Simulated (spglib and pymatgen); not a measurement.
Simulated powder pattern, Cu Kα, λ = 1.54184 Å (kinematic, ideal powder, no thermal factors, no anomalous dispersion; the 14 strongest lines at most, above 1 %, up to 2θ = 90°):

```tsv
2θ (°)	I/Imax (%)
20.18	27
29.59	89
30.45	72
30.49	82
32.14	84
32.97	100
35.34	57
36.10	28
36.80	66
36.84	72
39.65	29
51.42	26
60.41	29
61.42	27
```

Q: To which candidate does the pattern belong?
(A) GaSb, P6₃mc (No. 186), a = b = 4.3205 Å, c = 7.1330 Å, α = β = 90.00°, γ = 120.00°
(B) Y5Si4, Pnma (No. 62), a = 7.4574 Å, b = 14.6334 Å, c = 7.6908 Å, α = β = γ = 90.00°
(C) Y3Sb, P4₂/n, origin choice 1 (No. 86), a = b = 12.4530 Å, c = 6.2176 Å, α = β = γ = 90.00°
(D) Y5Ge4, Pnma (No. 62), a = 7.6660 Å, b = 14.7193 Å, c = 7.7259 Å, α = β = γ = 90.00°

A: C, Y3Sb, P4₂/n, origin choice 1 (No. 86), a = b = 12.4530 Å, c = 6.2176 Å, α = β = γ = 90.00°

Other candidates: Y5Ge4, DFT-relaxed, Materials Project mp-13360; GaSb, DFT-relaxed, Materials Project mp-1018059; Y5Si4, DFT-relaxed, Materials Project mp-1199890.

Coordinates from mp-1196393 of the Materials Project (computed, not measured). Worked out with spglib and pymatgen to 0.01 Å.
